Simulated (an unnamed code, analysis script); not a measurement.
## GdSF: magnetic anisotropy by several levels: cost of one run

unnamed code; unnamed-code DFT on spinors with self-consistent spin-orbit coupling, moments typed along an axis; LDA+U, PAW set soft_1; PAW set soft_1. The cell holds 6 atoms.

input.yaml reads:

```yaml
crystal:
  lattice:
    - [3.8297, 0.0, 0.0]
    - [0.0, 3.8297, 0.0]
    - [0.0, 0.0, 6.8529]
  atoms:
    - { symbol: Gd, position: [0.5, 0.0, 0.2295], spin: 6.92, spin_axis: [0.0, 0.0, 1.0] }
    - { symbol: Gd, position: [0.0, 0.5, 0.7705], spin: 6.92, spin_axis: [0.0, 0.0, 1.0] }
    - { symbol: S, position: [0.5, 0.0, 0.645] }
    - { symbol: S, position: [0.0, 0.5, 0.355] }
    - { symbol: F, position: [0.0, 0.0, 0.0] }
    - { symbol: F, position: [0.5, 0.5, 0.0] }
kpoints:
  mp_grid: { grid: [4, 4, 2] }
hamiltonian:
  xc: lda
  hubbard:
    projectors: ortho-atomic
    sites: [{ species: Gd, l: f, u_eff: 6.0 }]
  pseudopotentials: { kind: paw_fr, paw: { folder: soft_1 }, xc_functional: pbe }
scf:
  occupations: { method: fermi_dirac, width: 0.05 }
  max_iter: 120
  convergence: { dr2_threshold: 1.0e-08 }
basis:
  ecutwfc: 420.0
magnetization:
  noncollinear: true
  spin_orbit: true
output:
  hubbard: { sites: [{ species: Gd, l: f }] }
```

On the command line:

```bash
$ dft run input.yaml --threads 1 --pin off --max-ram 2048MiB --backend cpu --events-out ev --progress --plain --runs-dir out
```

For reference, a run of the same kind (6 atoms, 18 k-points, 76 bands, 1,951 plane waves and two-component spinors; 19 SCF cycles) took 2.3 min and 0.87 GiB on the same hardware.

Q: Estimate wall time and peak memory on 1 thread of Intel Xeon Platinum 8488C (Sapphire Rapids), shared host.

A cutoff of 420 eV is a sphere of radius 10.5 Å⁻¹, so a cell of 101 Å³ holds about V·G³/6π² = 1,964 plane waves. Symmetry cuts the 4×4×2 mesh from 32 to 12 points. The run has 12 k-points, 76 bands, 1,951 plane waves and two-component spinors. Taking the work of a cycle as k-points × spins × bands × plane waves, that is 0.67 times the reference, or 93 s at the reference's 19 cycles. The run needed as many. One copy of the wavefunctions takes 0.053 GiB at 16 bytes a coefficient, against 0.08 GiB in the reference; grids, projectors and work arrays come on top. Measured: about 92 s, with a peak of 0.81 GiB. The estimate holds within 25 %.

[Logs and program files are shortened in this print: banners, set-up blocks, solver, clock and traceback lines can be left out without a mark of their own.]

[Logs are printed without paths, hosts, clocks, repeated set-up lines and the standing remarks that a program may print on its own settings, such as how far it seeks lower states.]

[Hosts, paths, dates, database ids (printed as entryN), source tags and the programs' standing remarks are cut or masked in the printed files.]
